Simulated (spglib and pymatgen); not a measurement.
Space group P2₁/c (No. 14); a = 5.980 Å, b = 6.169 Å, c = 10.446 Å, α = 90.00°, β = 124.90°, γ = 90.00°

| atom | site | symmetry | x | y | z |
|---|---|---|---|---|---|
| Sr | 4e | 1 | 0.2395 | 0.4519 | 0.2527 |
| Sm | 2d | -1 | 0.5000 | 0.0000 | 0.5000 |
| Bi | 2a | -1 | 0.0000 | 0.0000 | 0.0000 |
| O | 4e | 1 | 0.3389 | 0.0419 | 0.2394 |
| O | 4e | 1 | 0.1352 | 0.2152 | 0.4430 |
| O | 4e | 1 | 0.7592 | 0.1944 | 0.0484 |

Question: Do the factor-group analysis of the Γ-point phonons.

Answer: Point group 2/m, 20 atoms in the primitive cell, 60 modes. Γ = 12Ag + 12Bg + 18Au + 18Bu. Acoustic: Au + 2Bu. IR active: 17Au + 16Bu. Raman active: 12Ag + 12Bg. Silent: none. (Labels as in phonopy's character tables, standard setting.)

Coordinates from mp-1208755 of the Materials Project (computed, not measured). Analysis: spglib and pymatgen, 0.01 Å.
